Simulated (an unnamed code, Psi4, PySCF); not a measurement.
Br$_{4}$Ge, singlet, at a GFN2-xTB geometry. Base run: WB97X/cc-pVDZ run with PySCF.

The PySCF input:
```python
from pyscf import gto, scf, dft

mol = gto.Mole()
mol.atom = '''
    Br    2.025357   -0.868343    0.820539
    Ge    0.000000    0.000000   -0.000000
    Br   -1.126720   -1.661927   -1.223876
    Br   -1.342950    0.692710    1.801669
    Br    0.444314    1.837561   -1.398332
'''
mol.basis = 'cc-pvdz'
mol.charge = 0
mol.spin = 0
mol.verbose = 3
mol.build()

mf = dft.RKS(mol)
mf.xc = 'wb97x'
mf.kernel()
```

The same geometry, method and basis name were run in the unnamed code and Psi4 and PySCF, at each program's defaults and at the settings that a row names. The base is PySCF at its defaults. Differences at the defaults can come from grids, fitting, cores and function types together.

| code and settings | ΔE vs base (mEh) | basis functions | E (Eh) | SCF cycles | outcome |
|---|---|---|---|---|---|
| PySCF, defaults (exact integrals, its default grid, spherical functions) | 0.000 | 135 | -12373.80813 | 9 | converged |
| Psi4, defaults (density fitting with its default set, its default grid, spherical functions) | (withheld) | 135 | (withheld) | 8 | converged |
| unnamed code, defaults (factorised integrals, its default grid, spherical functions) | -0.018 | 135 | -12373.80815 | - | converged |
| PySCF, density fitting with def2-universal-jkfit | -0.050 | 135 | -12373.80818 | 9 | converged |
| PySCF, fine grid | -0.015 | 135 | -12373.80814 | 9 | converged |
| Psi4, exact integrals, spherical functions, fine grid | - | 135 | - | - | cut at the time limit |

Q: What belongs in the gaps?

A: 
- Psi4, defaults (density fitting with its default set, its default grid, spherical functions), ΔE vs base (mEh): 507.7
- Psi4, defaults (density fitting with its default set, its default grid, spherical functions), E (Eh): -12373.30044
